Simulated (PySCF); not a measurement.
CH6AlAsO, SMILES C[O][AlH][AsH2].

Geometry optimised at ωB97X-D3(BJ)/def2-SVP. The structure was generated by enumeration; whether it is a known compound was not checked. The values are those of a single conformer.

These are PBE/def2-TZVP (PySCF) values and carry that method's errors.

The molecule is in vacuum.

| Item | Result |
|---|---|
| total energy | -2594.72698 hartree |
| highest occupied level | -6.08 eV |
| lowest empty level | -1.68 eV |
| orbital gap | 4.40 eV |
| dipole moment | 0.98 D |
| quadrupole, principal values (traceless, Buckingham form, about the centre of nuclear charge) | -4.54, 0.99, 3.55 D·Å |
| mean static polarisability | 79.3 bohr³ (11.75 Å³) |
| polarisability, principal values | 63.2, 72.4, 102.3 bohr³ |
